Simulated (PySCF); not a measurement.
Gas-phase reaction: 2 SiH₂(NH₂)₂ ⇌ 2 H₃SiNH₂ + 2 H + N₂

Method: PySCF energies plus ideal-gas RRHO corrections (1 bar). † marks an energy on the PBE0/def2-TZVP geometry and frequencies; other levels use their own. MP2 freezes the core. Open shells (unrestricted): H (multiplicity 2); the rest are closed-shell singlets. SiH₂(NH₂)₂, H₃SiNH₂: computed as isolated molecules; such fragments, hydroxides, amides, oligomers or adducts are transient or little studied in the gas. MP2 isn't extrapolated to the basis-set limit.

```csv
level,"ΔH°(298 K), kJ"
M06-2X/def2-TZVP†,646
MP2/def2-TZVPP†,612
PBE/def2-SVP,[?]
LDA/def2-TZVP†,[?]
ωB97M-V/def2-TZVP†,639
```

**Question.** Some entries are withheld; supply them.

**Answer.** 
- PBE/def2-SVP, ΔH°(298 K), kJ: 596
- LDA/def2-TZVP†, ΔH°(298 K), kJ: 765
